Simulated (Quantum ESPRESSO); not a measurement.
```xyz
10
Lattice="0.0000 4.6213 4.6213 4.6213 0.0000 4.6213 4.6213 4.6213 0.0000" Properties=species:S:1:pos:R:3 pbc="T T T"
K      4.6213     4.6213     4.6213
Rb     6.9320     6.9320     6.9320
Rb     2.3107     2.3107     2.3107
As     0.0000     0.0000     0.0000
F      2.0729     4.6213     4.6213
F      7.1698     4.6213     4.6213
F      4.6213     2.0729     4.6213
F      4.6213     7.1698     4.6213
F      4.6213     4.6213     2.0729
F      4.6213     4.6213     7.1698
```
The cell comes from the Materials Project (a computed structure). It is KRb2AsF6 in Fm-3m; whether this form has been observed was not checked. Stability against distortions was not tested.

A lattice sum over point charges, one formal value an element (K +1, Rb +1, As +3, F -1), with no Sternheimer factor, costs far less than a self-consistent run. Taken along the main axis of each site's self-consistent tensor, it gives:

```
site                         V along that axis, point charges (a.u.)
---------------------------  ---------------------------------------
F (atoms 5, 6, 7, 8, 9, 10)                                    0.085
```

How do the values of PBE PAW (JTH datasets; density from pw.x of a modified build of Quantum ESPRESSO, gradients reconstructed from it by a script) compare?


```
site  Vzz, PAW (a.u.)  PAW over point charges
----  ---------------  ----------------------
F               0.705                     8.3
```
  Cores are frozen. Against all-electron runs on small test molecules, this scheme's |Vzz| missed by −6 to +4 % (−29 % in KF) on F.
